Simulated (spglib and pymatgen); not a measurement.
Data:

```
DyZn
1.0
    3.54501     0.00000     0.00000
    0.00000     3.54501     0.00000
    0.00000     0.00000     3.54501
Dy Zn
1 1
Direct
  0.00000   0.00000   0.00000
  0.50000   0.50000   0.50000
```

### Question
Determine the space group and list the independent atoms.

### Answer
Cubic, point group m-3m, Pearson symbol cP2, CsCl type structure; the primitive cell holds 2 atoms. Sites, in one of the equivalent choices of origin:

Space group Pm-3m (No. 221); a = b = c = 3.545 Å, α = β = γ = 90.00°

```
atom  site  symmetry       x       y       z
----  ----  --------  ------  ------  ------
Dy      1a      m-3m  0.0000  0.0000  0.0000
Zn      1b      m-3m  0.5000  0.5000  0.5000
```

Coordinates from mp-2303 of the Materials Project (computed, not measured). Analysis: spglib and pymatgen, 0.01 Å.
